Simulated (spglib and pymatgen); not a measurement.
This cell was written in a non-standard basis with a shifted origin.

```yaml
crystal:
  lattice:
    - [-0.02556, -1.35555, 4.72693]
    - [6.86008, -2.30269, 4.49254]
    - [0.97504, 6.61754, 1.90300]
  atoms:
    - { symbol: Ca, position: [0.83239, 0.68692, 0.09178] }
    - { symbol: Ca, position: [0.33239, 0.18692, 0.59178] }
    - { symbol: Pb, position: [0.58239, 0.43692, 0.34178] }
    - { symbol: Pb, position: [0.83239, 0.68692, 0.59178] }
    - { symbol: Pb, position: [0.58239, 0.43692, 0.84178] }
    - { symbol: Pb, position: [0.08239, 0.93692, 0.34178] }
    - { symbol: Pb, position: [0.33239, 0.18692, 0.09178] }
    - { symbol: Pb, position: [0.08239, 0.93692, 0.84178] }
```

Question: Find the space group, the conventional cell and the occupied Wyckoff positions.

Answer: Cubic, point group m-3m, Pearson symbol cP4, Cu3Au type structure; the primitive cell holds 4 atoms. Sites, in one of the equivalent choices of origin:

Space group Pm-3m (No. 221); a = 4.918 Å, b = 4.918 Å, c = 4.918 Å, α = 90.00°, β = 90.00°, γ = 90.00°

| atom | site | symmetry | x | y | z |
|---|---|---|---|---|---|
| Ca | 1a | m-3m | 0.0000 | 0.0000 | 0.0000 |
| Pb | 3c | 4/mm.m | 0.0000 | 0.5000 | 0.5000 |

Structure: Materials Project mp-20549, relaxed with DFT. (spglib and pymatgen; tolerance 0.01 Å.)
